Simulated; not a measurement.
Molecule: TaH₄, charge 0, multiplicity 2. The spin state was set by rule; other spins were not relaxed. 
Geometry from a B3LYP-D3(BJ)/def2-TZVP optimisation:
```
Ta
H 1 1.7756
H 1 1.7756 2 111.36
H 1 1.7756 2 111.36 3 117.78
H 1 1.7756 2 105.75 4 121.11
```
Charge 0, spin multiplicity 2.

Computed values are from the program. Correlated levels leave the core frozen unless marked. Open shells are spin-unrestricted. Spin-orbit coupling is left out. Frozen are the shells of the preceding noble gas and the d and f shells that filled before the atom's block. In def2 rows, elements after Kr have scalar-relativistic effective core potentials. CBS marks a two-point X^-3 extrapolation of the correlation energy; Hartree-Fock from the larger set.

```json
{
  "atomisation energy De": "1177.9 kJ/mol at CCSD(T)/CBS(def2-TZVPPD,def2-QZVPPD)",
  "vertical ionisation energy (to the singlet)": "7.82 eV at CCSD(T)/CBS(def2-TZVPPD,def2-QZVPPD)",
  "total_energy": "-58.8344 Eh at CCSD(T)/CBS(def2-TZVPPD,def2-QZVPPD)",
  "dipole_moment": "0.00 D at CCSD(T)/def2-SVPD",
  "T1 diagnostic": "0.027 at CCSD/def2-QZVPPD"
}
```
